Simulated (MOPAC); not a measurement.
MOPAC input (PM3):

```
PM3 PRECISE GNORM=0.05 LET XYZ CHARGE=-1 GEO-OK AUX(PRECISION=9) THREADS=1
CH3Si

C    -1.25217804 1    0.08561694 1   -0.04458645 1
Si    0.46157010 1    0.01567277 1    0.01527222 1
H    -1.72469201 1   -0.91091932 1   -0.03607898 1
H     1.50208563 1   -1.09640226 1    0.07795189 1
H     1.27369327 1    1.27420114 1    0.01183472 1
```

From the last part of the output:

```
                                                       MOPAC v23.2.5 Linux

          FINAL HEAT OF FORMATION =         69.14136 KCAL/MOL =     289.28744 KJ/MOL

          COSMO AREA              =         88.77 SQUARE ANGSTROMS
          COSMO VOLUME            =         75.13 CUBIC ANGSTROMS

          GRADIENT NORM           =          0.02096          =       0.00937 PER ATOM
          IONIZATION POTENTIAL    =          1.271770 EV
          HOMO LUMO ENERGIES (EV) =         -1.272  5.993
          NO. OF FILLED LEVELS    =          6
          MOLECULAR WEIGHT        =         43.1202         POINT GROUP:  C2v

          MOLECULAR DIMENSIONS (Angstroms)

            Atom       Atom       Distance
            H     5    H     3     3.67331
            H     4    H     3     2.29932
            H     5    C     1     0.00000

          SCF CALCULATIONS        =         19

   ATOM   CHEMICAL          X               Y               Z
  NUMBER   SYMBOL      (ANGSTROMS)     (ANGSTROMS)     (ANGSTROMS)

     1       C         -1.05860135  *  -0.17577527  *  -0.03158360  *
     2      Si          0.43387712  *   0.04419799  *   0.01363042  *
     3       H         -2.10809599  *  -0.33003511  *  -0.06338802  *
     4       H          1.49479901  *  -1.03105037  *   0.07609560  *
     5       H          1.14232638  *   1.37973393  *   0.00477984  *

                             CARTESIAN COORDINATES

   1    C       -1.058601347    -0.175775274    -0.031583601
   2   Si        0.433877118     0.044197994     0.013630423
   3    H       -2.108095985    -0.330035107    -0.063388024
   4    H        1.494799007    -1.031050374     0.076095601
   5    H        1.142326377     1.379733929     0.004779841

           Empirical Formula: C H3 Si  =     5 atoms

      MOLECULAR POINT GROUP   :   C2v

                  EIGENVALUES
 -18.46240  -9.80082  -7.42210  -6.96091  -3.40992  -1.27177   5.99295   6.02215
   7.72233   7.84268  11.14617

              NET ATOMIC CHARGES AND DIPOLE CONTRIBUTIONS

  ATOM NO.   TYPE          CHARGE      No. of ELECS.   s-Pop       p-Pop
    1          C          -0.835761        4.8358     1.30410     3.53166
    2         Si           0.004333        3.9957     0.92228     3.07339
    3          H           0.101339        0.8987     0.89866
    4          H          -0.134940        1.1349     1.13494
    5          H          -0.134970        1.1350     1.13497
 DIPOLE           X         Y         Z       TOTAL
 POINT-CHG.     1.524     0.225     0.046     1.541
 HYBRID        -1.055    -0.155    -0.032     1.067
 SUM            0.469     0.070     0.014     0.474

          ATOMIC ORBITAL ELECTRON POPULATIONS

     Atom    s        px        py        pz
    1  C   1.30410   1.05519   1.75709   0.71937
    2 Si   0.92228   0.84743   0.94481   1.28114
    3  H   0.89866
    4  H   1.13494
    5  H   1.13497

 **********************
 *                    *
 * JOB ENDED NORMALLY *
 *                    *
 **********************

 == MOPAC DONE ==
```

The dipole moment of an ion depends on the origin.
